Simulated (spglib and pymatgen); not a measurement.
```
CELL_PARAMETERS angstrom
      3.57974    -3.87258     0.00000
      3.57974     3.87258     0.00000
      0.00000     0.00000     3.96012
ATOMIC_POSITIONS crystal
  V  0.00000 0.00000 0.00000
  V  0.50000 0.50000 0.00000
  V  0.21491 0.78509 0.50000
  V  0.78509 0.21491 0.50000
  Ir 0.50000 0.00000 0.00000
  Ir 0.00000 0.50000 0.00000
  Ir 0.27712 0.27712 0.50000
  Ir 0.72288 0.72288 0.50000
```

### Question
Give it as an XYZ file.

### Answer

```xyz
8
Lattice="3.5797 -3.8726 0.0000 3.5797 3.8726 0.0000 0.0000 0.0000 3.9601" Properties=species:S:1:pos:R:3 pbc="T T T"
V      0.0000     0.0000     0.0000
V      3.5797     0.0000     0.0000
V      3.5797     2.2081     1.9801
V      3.5797    -2.2081     1.9801
Ir     1.7899    -1.9363     0.0000
Ir     1.7899     1.9363     0.0000
Ir     1.9840     0.0000     1.9801
Ir     5.1754     0.0000     1.9801
```

Structure: Materials Project mp-1079131, relaxed with DFT. Worked out with spglib and pymatgen to 0.01 Å.
